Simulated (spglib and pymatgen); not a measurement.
## Hf6FeSb2 in P-62m

Space group P-62m (No. 189); a = 7.704 Å, b = 7.704 Å, c = 3.587 Å, α = 90.00°, β = 90.00°, γ = 120.00°

| atom | site | symmetry | x | y | z |
|---|---|---|---|---|---|
| Hf | 3g | m2m | 0.7600 | 0.7600 | 0.5000 |
| Hf | 3f | m2m | 0.0000 | 0.6040 | 0.0000 |
| Fe | 1a | -62m | 0.0000 | 0.0000 | 0.0000 |
| Sb | 2d | -6.. | 0.3333 | 0.6667 | 0.5000 |

Q: Describe the stacking of atomic layers parallel to (001) and the surface mesh of an ideal cut.

A: Surface mesh 7.704 Å × 7.704 Å, angle 120.0°, area 51.40 Å². The stacking repeats (up to a lateral shift) every 3.587 Å. Layers (atoms within 0.1 Å grouped), per mesh:

| layer | height (Å) | atoms | gap to next (Å) |
|---|---|---|---|
| 1 | 0.00 | Hf3 Sb2 | 1.79 |
| 2 | 1.79 | Fe Hf3 | 1.79 |

Coordinates from mp-1206135 of the Materials Project (computed, not measured). By spglib and pymatgen, symprec 0.01 Å.
